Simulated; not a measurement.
How far to go with the plane-wave cutoff: SrO (I4mm, 2 atoms in the cell)

```
CELL_PARAMETERS angstrom
      0.00000     2.56710     2.56710
      2.56710     0.00000     2.56710
      2.56710     2.56710     0.00000
ATOMIC_POSITIONS crystal
  Sr 0.00974 0.00974 0.99026
  O  0.50000 0.50000 0.50000
```

Method of the run: PBEsol, default PAW files made with PBE (plane waves).

Base settings: basis.ecutwfc = 30.9 Ry; kpoints.mp_grid.grid = 8 8 8; hamiltonian.xc = pbesol; hamiltonian.pseudopotentials = {kind: paw} (the program's default PAW files); scf.occupations.method = fermi_dirac; scf.occupations.width = 0.0037 Ry.

The second cell is the first with its lattice scaled by 0.98.

The mesh stays at the base's, so the ladder's end is converged at best in this setting alone.

The first pressure column holds the program's estimate of the finite-basis (Pulay) stress, which hides part of the cutoff error; the other is without it.

Only quantities that move along the ladder and can be compared are tabulated.

The count of work is k-points × plane waves × bands × iterations; it is no time. 

The starting cell has typed, rounded lattice constants, without a prior relaxation at this level. Its lattice was rescaled by up to half a per cent. One atom was moved a little off its site on purpose.

```tsv
basis.ecutwfc	free energy less the last step's (meV/atom)	energy of the compressed cell less the first (meV/atom)	pressure (GPa)	pressure without the Pulay estimate (GPa)	largest difference of a force vector from the last step's (eV/Å)	count of work / last
10.7 Ry	11552.85	22.08	-12.01	-234.95	0.185	0.065
12.5 Ry	6866.62	-65.70	-10.18	-170.64	0.162	0.081
14 Ry	4291.77	39.43	0.15	-123.75	0.133	0.086
15.4 Ry	2663.93	68.43	3.90	-87.72	0.044	0.11
16.9 Ry	1577.76	20.28	1.71	-59.43	0.017	0.12
18.4 Ry	903.02	15.58	-0.32	-38.92	0.036	0.13
21.7 Ry	259.07	12.60	-0.86	-14.85	0.010	0.16
24.6 Ry	79.78	12.82	-0.77	-6.05	0.003	0.19
27.9 Ry	17.93	14.57	-0.61	-2.16	0.002	0.22
30.9 Ry	3.61	15.03	-0.58	-0.96	0.000	0.26
33.8 Ry	0.88	15.03	-0.58	-0.64	0.000	0.31
37.1 Ry	0.55	15.02	-0.58	-0.58	0.000	0.37
41.5 Ry	0.48	15.02	-0.58	-0.59	0.000	0.39
46.3 Ry	0.36	15.01	-0.58	-0.58	0.000	0.51
54 Ry	0.31	15.01	-0.58	-0.58	0.000	0.60
61.7 Ry	0.20	15.01	-0.58	-0.59	0.000	0.77
74.2 Ry	0.00	15.01	-0.58	-0.58	0.000	1.0
```

Coarsest basis.ecutwfc that holds the pressure without the Pulay estimate within 0.1 GPa of the last step, with all finer ones: 33.8 Ry, at 0.31 of the last step's count of work; the step before is off by 0.38 GPa.

Coarsest basis.ecutwfc that holds the energy of the compressed cell less the first within 0.2 meV/atom of the last step, with all finer ones: 30.9 Ry, at 0.26 of the last step's count of work; the step before is off by 0.44 meV/atom.

Coarsest basis.ecutwfc that holds the pressure within 0.05 GPa of the last step, with all finer ones: 27.9 Ry, at 0.22 of the last step's count of work; the step before is off by 0.19 GPa.

The energy difference between the two cells stays within 1 meV/atom of the last step's from 27.9 Ry on, the total only from 33.8 Ry on: much of the error is common to both cells and cancels.

Two neighbours can agree and both be off: 21.7 Ry and 24.6 Ry differ by 0.22 meV/atom in the energy of the compressed cell less the first, yet lie about 2.2 meV/atom from the last step.

At the lowest cutoff the pressure without the Pulay estimate lies 234 GPa under the last step's, the usual sign of Pulay stress in an incomplete plane-wave basis.

Keys are those of the program.
